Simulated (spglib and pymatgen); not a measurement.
Space group I4/mmm (No. 139); a = b = 4.814 Å, c = 15.995 Å, α = β = γ = 90.00°

| atom | site | symmetry | x | y | z |
|---|---|---|---|---|---|
| Sr | 4e | 4mm | 0.0000 | 0.0000 | 0.3249 |
| Sr | 4c | mmm. | 0.0000 | 0.5000 | 0.0000 |
| P | 4e | 4mm | 0.0000 | 0.0000 | 0.1351 |
| O | 2b | 4/mmm | 0.0000 | 0.0000 | 0.5000 |

All Sr atoms are moved by 0.15 Å along [001], the rest is kept.

### Question
Which space group has the crystal after this change?

### Answer
Tetragonal, point group 4mm (order 8, from 16), Pearson symbol tI14. (No energy is implied.) Sites in one of the equivalent settings:

Space group I4mm (No. 107); a = 4.814 Å, b = 4.814 Å, c = 15.995 Å, α = 90.00°, β = 90.00°, γ = 90.00°

```tsv
atom	site	symmetry	x	y	z
Sr	2a	4mm	0.0000	0.0000	0.6844
Sr	2a	4mm	0.0000	0.0000	0.3343
Sr	4b	2mm.	0.0000	0.5000	0.0094
P	2a	4mm	0.0000	0.0000	0.8649
P	2a	4mm	0.0000	0.0000	0.1351
O	2a	4mm	0.0000	0.0000	0.5000
```

The structure is the DFT-relaxed one (GGA, GGA+U or r2SCAN) of Materials Project entry mp-8298. By spglib and pymatgen, symprec 0.01 Å.
